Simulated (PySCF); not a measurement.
Gas-phase reaction: GeSe + 5 H = H2Se + GeH3

Method: PySCF energies (xtb for GFN2) plus ideal-gas RRHO corrections (1 bar). † marks an energy on the PBE0/def2-TZVP geometry and frequencies; other levels use their own. CCSD(T) freezes the core. 6-31G* has spherical d functions here. Open shells (unrestricted): H (multiplicity 2), GeH3 (multiplicity 2); the rest are closed-shell singlets. GFN2 has no spin-polarisation term. B3LYP is the form with VWN-RPA correlation. Ge, Se: all electrons, no relativistic terms. GeH3: computed as isolated molecules; such fragments, hydroxides, amides, oligomers or adducts are transient or little studied in the gas. CCSD(T) isn't extrapolated to the basis-set limit; its ΔH°(298 K) is -937.5 kJ in def2-SVP and -982.1 kJ in def2-TZVPP. The harmonic model lacks anharmonicity and excited electronic states, which grow with temperature; levels with a mode under 35 cm⁻¹ are left out.

ΔH° and ΔS° at 298 K: B3LYP/6-31G* -965 kJ, -372 J/K; BLYP/def2-TZVP† -943 kJ, -372 J/K; CCSD(T)/def2-SVP† -937 kJ, -372 J/K; GFN2-xTB -1097 kJ, -373 J/K; M06-2X/def2-TZVP† -969 kJ, -372 J/K; PBE/def2-SVP -928 kJ, -372 J/K.

Q: With the heat capacities included, give log10 K (1 bar) at 600, 800, 1200, 1400, 2500 K from B3LYP/6-31G*, BLYP/def2-TZVP†, CCSD(T)/def2-SVP†, GFN2-xTB, M06-2X/def2-TZVP†, PBE/def2-SVP.

A: 
```
T (K)  B3LYP/6-31G*  BLYP/def2-TZVP†  CCSD(T)/def2-SVP†  GFN2-xTB  M06-2X/def2-TZVP†  PBE/def2-SVP
-----  ------------  ---------------  -----------------  --------  -----------------  ------------
600            64.0             62.0               61.6      75.5               64.3          60.8
800            42.5             41.1               40.8      51.2               42.8          40.1
1200           20.9             19.9               19.7      26.7               21.1          19.3
1400           14.7             13.8               13.6      19.7               14.8          13.3
2500           -1.9             -2.4               -2.5       1.1               -1.8          -2.6
```
